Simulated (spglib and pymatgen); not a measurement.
Nd2Mo2O7: a form to analyse

```yaml
crystal:
  lattice:
    - [-3.76053, 3.76053, 5.30980]
    - [3.76053, -3.76053, 5.30980]
    - [3.76053, 3.76053, -5.30980]
  atoms:
    - { symbol: Nd, position: [0.37500, 0.62500, 0.75000] }
    - { symbol: Nd, position: [0.37500, 0.12500, 0.75000] }
    - { symbol: Nd, position: [0.87500, 0.62500, 0.25000] }
    - { symbol: Nd, position: [0.37500, 0.62500, 0.25000] }
    - { symbol: Mo, position: [0.87500, 0.62500, 0.75000] }
    - { symbol: Mo, position: [0.37500, 0.12500, 0.25000] }
    - { symbol: Mo, position: [0.87500, 0.12500, 0.25000] }
    - { symbol: Mo, position: [0.87500, 0.12500, 0.75000] }
    - { symbol: O, position: [0.78536, 0.20299, 0.99985] }
    - { symbol: O, position: [0.95299, 0.45314, 0.91763] }
    - { symbol: O, position: [0.20314, 0.78551, 0.00015] }
    - { symbol: O, position: [0.53551, 0.03536, 0.08237] }
    - { symbol: O, position: [0.96464, 0.04701, 0.50015] }
    - { symbol: O, position: [0.79701, 0.79686, 0.58237] }
    - { symbol: O, position: [0.54686, 0.46449, 0.49985] }
    - { symbol: O, position: [0.21449, 0.21464, 0.41763] }
    - { symbol: O, position: [0.20812, 0.20812, 0.00000] }
    - { symbol: O, position: [0.95812, 0.45812, 0.50000] }
    - { symbol: O, position: [0.54188, 0.04188, 0.50000] }
    - { symbol: O, position: [0.79188, 0.79188, 0.00000] }
    - { symbol: O, position: [0.25000, 0.75000, 0.50000] }
    - { symbol: O, position: [0.50000, 0.50000, 0.00000] }
```

Task: Compute the reciprocal basis b1, b2, b3 (a_i·b_j = 2π δ_ij).

Result: rows in 1/Å:
```
0.0000  0.8354  0.5917
0.8354  0.0000  0.5917
0.8354  0.8354  0.0000
```

Zone volume 0.8259 Å⁻³.

Task: How many irreducible k-points remain of a Γ-centred 8×8×8 mesh, with time reversal?

Result: 78 of 512.

The structure is the DFT-relaxed one (GGA, GGA+U or r2SCAN) of Materials Project entry mp-690122. Analysis: spglib and pymatgen, 0.01 Å.
